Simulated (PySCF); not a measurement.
Al(AsH2)(H)(OMe) (CH₆AlAsO), SMILES C[O][AlH][AsH2].

Coordinates come from a ωB97X-D3(BJ)/def2-SVP optimisation. The structure was generated by enumeration; whether it is a known compound was not checked. The values are those of a single conformer.

Two levels are set side by side: PBE/def2-TZVP (PySCF) and ωB97X/def2-TZVP (PySCF). Same geometry, gas phase. Differences are taken from unrounded values.

```json
[
 {"quantity": "orbital gap (eV)", "PBE": "4.40"},
 {"quantity": "highest occupied level (eV)", "PBE": "-6.08"},
 {"quantity": "lowest empty level (eV)", "PBE": "-1.68"},
 {"quantity": "dipole moment (D)", "PBE": "0.98"},
 {"quantity": "mean polarisability (bohr³)", "PBE": "79.3"}
]
```

### Question
These are the PBE values. What does ωB97X give? (An estimate is asked for; the answer gives what the named calculation found.)

### Answer

| quantity | ωB97X | PBE minus ωB97X |
|---|---|---|
| orbital gap (eV) | 10.28 | -5.88 |
| highest occupied level (eV) | -9.34 | 3.25 |
| lowest empty level (eV) | 0.94 | -2.63 |
| dipole moment (D) | 1.20 | -0.23 |
| mean polarisability (bohr³) | 74.6 | 4.8 |

Without exact exchange PBE keeps part of each electron's self-repulsion, which lifts occupied levels and narrows the gap. PBE's more diffuse valence density responds more strongly to a field. Differences between two approximate levels are no errors against the true value.

Rough cost on one machine, each run with all the roots and properties that it gave: ωB97X against PBE within a factor of 2.
